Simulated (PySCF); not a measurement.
Gas-phase reaction: Mg + Br2 = MgBr2

Method: PySCF energies plus ideal-gas RRHO corrections (1 bar). Table values come from the NASA 1993 polynomials. † marks an energy on the PBE0/def2-TZVP geometry and frequencies. MP2 freezes the core. All species are closed-shell singlets. For Mg the outer core is correlated in a valence basis, which is rough. Br: all electrons, no relativistic terms. MP2 isn't extrapolated to the basis-set limit. The table's entry may be an old estimate for MgBr2 (not checked at source).

M06-2X/def2-TZVP† gives ΔH°(298 K) = -464.9 kJ.

Q: What does MP2/def2-SVP† give, and where does the table lie?

A: MP2/def2-SVP†: -514.2 kJ. Table: -480.9 kJ.
